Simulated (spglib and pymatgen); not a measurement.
Space group C2/m (No. 12); a = 5.548 Å, b = 2.903 Å, c = 6.349 Å, α = γ = 90.00°, β = 101.93°

```csv
atom,site,symmetry,x,y,z
Mn,2d,2/m,0.0000,0.5000,0.5000
Ag,2a,2/m,0.0000,0.0000,0.0000
O,4i,m,0.1010,0.0000,0.3356
```

Task: How many optical modes are there at Γ, of which symmetry, and which show in IR and Raman spectra?

Result: Point group 2/m, 4 atoms in the primitive cell, 12 modes. Γ = 2Ag + Bg + 3Au + 6Bu. Acoustic: Au + 2Bu. IR active: 2Au + 4Bu. Raman active: 2Ag + Bg. Silent: none. (Labels as in phonopy's character tables, standard setting.)

Structure: Materials Project mp-996995, relaxed with DFT. (spglib and pymatgen; tolerance 0.01 Å.)
